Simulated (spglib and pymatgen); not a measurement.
Space group Pnma (No. 62); a = 7.4011 Å, b = 6.4326 Å, c = 7.4917 Å, α = β = γ = 90.00°

```json
[
 {"atom": "Fe", "site": "4c", "symmetry": ".m.", "x": "0.1496", "y": "0.2500", "z": "0.7066"},
 {"atom": "Ni", "site": "4a", "symmetry": "-1", "x": "0.0000", "y": "0.0000", "z": "0.0000"},
 {"atom": "P", "site": "4c", "symmetry": ".m.", "x": "0.3698", "y": "0.2500", "z": "0.1416"},
 {"atom": "O", "site": "8d", "symmetry": "1", "x": "0.3686", "y": "0.0558", "z": "0.2646"},
 {"atom": "O", "site": "4c", "symmetry": ".m.", "x": "0.1009", "y": "0.7500", "z": "0.1398"},
 {"atom": "O", "site": "4c", "symmetry": ".m.", "x": "0.1963", "y": "0.2500", "z": "0.0259"},
 {"atom": "O", "site": "4c", "symmetry": ".m.", "x": "0.0394", "y": "0.2500", "z": "0.4749"}
]
```

The cell is strained by +3 % along [110]; perpendicular directions and fractional coordinates are kept.

**Question.** Give the symmetry of the changed crystal and its independent sites.

**Answer.** Monoclinic, point group 2/m (order 4, from 8), Pearson symbol mP32. Geometry alone; nothing is said of energy. Sites in one of the equivalent settings:

Space group P2₁/c (No. 14); a = 6.5164 Å, b = 7.4917 Å, c = 7.5284 Å, α = γ = 90.00°, β = 91.68°

```tsv
atom	site	symmetry	x	y	z
Fe	4e	1	0.7500	0.2934	0.1496
Ni	2b	-1	0.5000	0.5000	0.5000
Ni	2a	-1	0.0000	0.0000	0.0000
P	4e	1	0.2500	0.3584	0.1302
O	4e	1	0.4442	0.2354	0.1314
O	4e	1	0.0558	0.2354	0.1314
O	4e	1	0.2500	0.8602	0.1009
O	4e	1	0.2500	0.4741	0.3037
O	4e	1	0.2500	0.0251	0.4606
```

The structure is the DFT-relaxed one (GGA, GGA+U or r2SCAN) of Materials Project entry mp-542158. Worked out with spglib and pymatgen to 0.01 Å.
